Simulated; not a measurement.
CH4Si, SMILES `C[SiH]` (lower singlet) (charge 0, multiplicity 1). This singlet lies 1.01 eV below the relaxed triplet at the level composite: frozen-core CCSD(T) with HF/cc-pVQZ and the correlation energy extrapolated as X^-3 from cc-pVTZ and cc-pVQZ, plus CCSDT(Q) minus CCSD(T) in cc-pVDZ // PBE0-D3(BJ)/def2-TZVP.

Cartesian coordinates (Å):
SMILES: [SiH]C
```xyz
6

C     -0.5205     0.0883    -0.0336
Si     1.2488     0.6749    -0.3613
H     -1.2855     0.7900    -0.3675
H     -0.6541    -0.1031     1.0389
H     -0.6837    -0.8791    -0.5261
H      1.8949    -0.5710     0.2496
```
Charge 0, multiplicity 1.

The restricted HF start is unstable towards unrestricted orbitals.

**Question.** Give the natural occupations of the active orbitals, the CASSCF energy and the corrected energy for frozen-core fic-MRCISD+Q@CASSCF(12e,12o)/cc-pVTZ // PBE0-D3(BJ)/def2-TZVP.

**Answer.** 
- natural occupations: 1.99, 1.98, 1.98, 1.98, 1.98, 1.90, 0.10, 0.02, 0.02, 0.02, 0.02, 0.02
- CASSCF energy: -329.2128 Ha
- corrected energy: -329.4229 Ha
- weight of the reference: 0.928
